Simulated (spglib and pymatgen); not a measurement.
**ZnGeAs$_{2}$: one structure**

```yaml
crystal:
  lattice:
    - [4.04554, 0.00000, 0.00000]
    - [0.00000, 4.04554, 0.00000]
    - [0.00000, 0.00000, 5.75165]
  atoms:
    - { symbol: Zn, position: [0.50000, 0.50000, 0.00000] }
    - { symbol: Ge, position: [0.00000, 0.00000, 0.50000] }
    - { symbol: As, position: [0.50000, 0.00000, 0.75750] }
    - { symbol: As, position: [0.00000, 0.50000, 0.24250] }
```

Problem. Compute the reciprocal basis b1, b2, b3 (a_i·b_j = 2π δ_ij).

Solution. rows in 1/Å:
```
1.5531  0.0000  0.0000
0.0000  1.5531  0.0000
0.0000  0.0000  1.0924
```

Zone volume 2.635 Å⁻³.

Problem. Reduce the Γ-centred 8×8×6 Monkhorst–Pack mesh by symmetry and time reversal: how many points are left?

Solution. 60 of 384.

Coordinates from mp-1215440 of the Materials Project (computed, not measured). Analysis: spglib and pymatgen, 0.01 Å.
